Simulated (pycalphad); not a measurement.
All values are pycalphad results on the COST 507 light-alloy database (1999) (1 atm), not direct measurements. The data set is of 1999 and partly superseded. Phase fractions are per mole of atoms. Diffusion is slow at the low end, where real alloys seldom reach equilibrium.

**Question.** Give the equilibrium state of Fe-4.091Ti (wt.%) at 527 °C.

**Answer.** bcc, fraction 0.871, with 0.60 Ti wt.%; LAVES_C14, fraction 0.129, with 28.7 Ti wt.%.

**Question.** Give the equilibrium state of Fe-4.091Ti (wt.%) at 1427 °C.

**Answer.** 
```
T = 1700.00 K, P = 101325 Pa, N = 1 mol of atoms
G = -102712 J/mol, H = 55574 J/mol, S = 93.11 J/(mol K)  (SER reference)
chemical potentials (J/mol): Fe -98698, Ti -183372
phase             fraction      x(Fe)      x(Ti)
BCC_A2              0.6556     0.9653     0.0347
LIQUID              0.3444     0.9285     0.0715
```

Database names, with the compositions (at.%) that they take in these runs: LAVES_C14: Fe 67-72 Ti 28-33. BCC_A2 is bcc.
